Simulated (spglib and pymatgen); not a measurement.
Cs2CeAgBr6: one structure

```cif
data_Ag4Br24Ce4Cs8
_chemical_formula_sum 'Cs8 Ce4 Ag4 Br24'
_space_group_name_H-M_alt 'Fm-3m'
_space_group_IT_number 225
_space_group_name_Hall '-F 4 2 3'
_cell_length_a 11.58853
_cell_length_b 11.58853
_cell_length_c 11.58853
_cell_angle_alpha 90.000
_cell_angle_beta 90.000
_cell_angle_gamma 90.000
loop_
_atom_site_label
_atom_site_type_symbol
_atom_site_symmetry_multiplicity
_atom_site_Wyckoff_symbol
_atom_site_fract_x
_atom_site_fract_y
_atom_site_fract_z
_atom_site_occupancy
Cs1 Cs 8 c 0.25000 0.25000 0.25000 1
Ce1 Ce 4 b 0.50000 0.50000 0.50000 1
Ag1 Ag 4 a 0.00000 0.00000 0.00000 1
Br1 Br 24 e 0.00000 0.00000 0.24936 1
```

Task: Which lines does a powder of this crystal give with Ag Kα radiation (λ = 0.560885 Å)?

Result: Simulated powder pattern, Ag Kα, λ = 0.560885 Å (kinematic, ideal powder, no thermal factors, no anomalous dispersion; the 30 strongest lines at most, above 1 %, up to 2θ = 30°):

```tsv
2θ (°)	I/Imax (%)	hkl
5.55	12	(200)
7.85	54	(220)
9.62	49	(222)
11.11	100	(400)
12.43	7.1	(420)
13.62	28	(422)
15.74	79	(440)
16.70	3.9	(442)+(600)
17.61	14	(620)
18.47	25	(622)
19.30	29	(444)
20.10	1.8	(640)
20.87	17	(642)
22.33	14	(800)
23.02	2.4	(644)+(820)
23.70	8.5	(822)+(660)
24.36	11	(662)
25.00	41	(840)
25.63	1.7	(842)
26.24	4.1	(664)
27.43	30	(844)
28.58	9.5	(862)+(10 2 0)
29.13	8.6	(10 2 2)+(666)
```

Structure: Materials Project mp-1113262, relaxed with DFT. By spglib and pymatgen, symprec 0.01 Å.
